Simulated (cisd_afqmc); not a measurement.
Input (AFQMC/CISD/def2-SVP; cisd_afqmc is a phaseless AFQMC code with CISD trial states that reads the integrals written by the unnamed code):

Input for the unnamed code:
```python
import cisd_afqmc

open("ham.yaml", "w").write("""\
crystal:
  periodic: [false, false, false]
  atoms:
    - {symbol: Be, position_ang: [-0.00000000, -0.00000000, -0.91584085]}
    - {symbol: F, position_ang: [0.00000000, 0.00000000, 0.40704038]}
basis:
  gaussian:
    orbitals: def2-SVP
total_charge: 1
magnetization: {spin_polarized: false}
correlation: {method: ccsd, electrons: outside_noble_gas, hamiltonian_folder: ham}
""")
rep = cisd_afqmc.dft("ham.yaml")
e_ccsd = rep["correlation"]["coupled_cluster"]["energy"]["hartree"]
out = cisd_afqmc.run("ham", e_ccsd, trial="CISD", walkers=200, populations=8, threads=8, dt=0.005, steps=40, early=24, settle=10, least=32,
    cut=5e-5, rank_cut=2e-4, target=0.0004, seconds=1500, seed=1, memory=17280, gpu=False)
```

Output:

```
orbitals 21, occupied [4], factors 92 of 255, rank of the doubles 44 of 68
E(HF) = -113.672544
E(CCSD) on the cut factors = -113.881194, shift to the whole factors 0.000003
Energy of the trial state on the determinant = -113.881190
  tau behind 7.2 of longer steps, mean of the populations' last blocks
   2.0  -113.88493
   4.0  -113.88546
   6.0  -113.88434
   8.0  -113.88429
blocks 262 (0 outliers left out), error by blocks joined: 1: 0.00018, 2: 0.00022, 4: 0.00025, 8: 0.00030, 16: 0.00029
E(AFQMC/CISD) = -113.88478 +/- 0.00030
```
